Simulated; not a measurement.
Some atoms of an NVE trajectory of W (bcc), cell W54, begun in the crystal structure [in the run: it stayed crystalline; mean temperature 295 K (target 300 K); density 18.81 g/cm³, volume +3 % from the start crystal's]; time step 4.0 fs, velocity Verlet. These are PBE (plane waves, PAW) values and carry that method's errors. On the run's last frame a denser k-mesh moved the forces by 0.090 eV/Å rms, the static pressure by -0.17 GPa and the free energy by 4 meV/atom, which is about how far such values are converged.

```csv
atom,mass (u),x y z (Å),v (Å/fs),F (eV/Å)
W5,183.840,-0.06683 -0.05415 6.57387,-0.000012 -0.001806 -0.000794,-1.0149 0.2309 -1.0292
W8,183.840,1.49677 4.71553 1.74190,0.001257 -0.000052 -0.000798,0.3516 0.3013 0.1851
W42,183.840,7.89331 1.49081 8.09436,0.000669 -0.000471 0.000082,-0.2371 0.8145 -0.4583
W50,183.840,7.83738 7.88493 1.68276,-0.001094 -0.001729 -0.001216,0.3585 0.1169 0.5694
```

Question: Give their positions one step later.

Answer: x' = x + vΔt + FΔt²/(2m), with 1 eV/(Å·u) = 0.0096485 Å/fs².
```
atom               x' y' z' (Å)
----  -------------------------
W5    -0.06730 -0.06128 6.57026
W8      1.50194 4.71545 1.73878
W42     7.89588 1.48927 8.09449
W50     7.83316 7.87806 1.67813
```
